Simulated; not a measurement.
Consider Ge vacancy in Ti2GeC (P6_3/mmc), neutral cell. The step: a nearby Ge atom hops onto the vacant site; the atom moves 2.91 Å along (0.94, 0.00, 0.00) of the unit cell; the moving atom starts with neighbours Ge at 2.98, Ge at 3.02, Ge at 3.13, Ge at 3.14, Ge at 3.27; 2 Ti at 2.71, 2 Ti at 2.76, 2 Ti at 2.79 Å and ends with Ge at 2.98, Ge at 3.02, Ge at 3.13, Ge at 3.14, Ge at 3.27; 2 Ti at 2.71, 2 Ti at 2.76, 2 Ti at 2.79 Å. DFT values are from the program (plane-wave PAW, 420 eV unless said) in a cell of 72 host sites, spin-restricted, static, with no finite-size correction. Forms of the defect that were not tried may lie lower. For the PBE band: the saddle point's order was not checked, and it lies on a symmetry element of the cell, where a band can be held.

```json
[
 {"Level": "CHGNet universal potential (has no charge state), its own band", "Forward barrier (eV)": "0.20", "Cost of the band or of the saddle's single point": "-"},
 {"Level": "PBE, a 2×2×1 k-point mesh through Γ, band relaxed", "Forward barrier (eV)": "0.73", "Cost of the band or of the saddle's single point": "about 20 core-minutes (a rough figure)"},
 {"Level": "PBE, a 3×3×3 k-point mesh shifted by half a step along c, same geometries", "Forward barrier (eV)": "0.73", "Cost of the band or of the saddle's single point": "around 7 core-minutes (rough)"},
 {"Level": "r2SCAN at 500 eV, a 2×2×1 k-point mesh through Γ, same geometries", "Forward barrier (eV)": "0.67", "Cost of the band or of the saddle's single point": "very roughly 2.3 core-minutes"}
]
```

The program is an electronic-structure code.
